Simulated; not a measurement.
Input (MP2/LANL2DZ): The .json file is the Basis Set Exchange's LANL2DZ.

Input for the program:
```yaml
crystal:
  periodic: [false, false, false]
  atoms:
    - {symbol: B, position_ang: [0.01974300, 0.02974700, -1.71195300]}
    - {symbol: Na, position_ang: [-0.01462400, -0.02203400, 1.26806900]}
    - {symbol: H, position_ang: [1.21694800, 0.03048900, -1.78254700]}
    - {symbol: H, position_ang: [-0.57698100, 1.06745600, -1.78521600]}
    - {symbol: H, position_ang: [-0.57782100, -1.00430400, -1.82122500]}
basis:
  gaussian:
    orbitals: LANL2DZ.json
total_charge: -1
magnetization: {spin_polarized: false}
correlation: {method: mp2, electrons: outside_noble_gas}
```

Output:

```
Functional definition: HF
integrals: 0.00 GiB planned
262 factors; integrals over basis functions are off by at most 3.0e-4 eV
mean field: 0.04 GiB planned
mean field evaluation 1: about -720.5617 eV, gradient 1.6e1 eV
mean field evaluation 2: about -720.5574 eV, gradient 1.6e1 eV
mean field evaluation 4: about -722.0845 eV, gradient 1.4e0 eV
mean field evaluation 8: about -722.0986 eV, gradient 5.6e-4 eV
mean field evaluation 16: about -721.9249 eV, gradient 3.0e0 eV
mean field evaluation 32: about -706.9964 eV, gradient 9.0e0 eV
mean field -722.09858784 eV, -26.5366336470 hartree, gradient 9.7e-7 eV, S^2 0.000000; 4 other end points of the search recorded, 0 dependent functions left out; unrestricted orbitals would lower it
1 core orbitals not correlated
reference -722.09858784 eV, -26.5366336470 hartree; 4, 4 occupied and 18, 18 virtual orbitals, 262 factors
second order -2.09127242 eV of doubles, -0.00000000 eV of singles
Total energy: -724.18986026 eV, -26.6134864911 hartree
```

The dipole moment of an ion depends on the origin.

The geometry given is a B3LYP-D3(BJ)/def2-TZVP minimum.
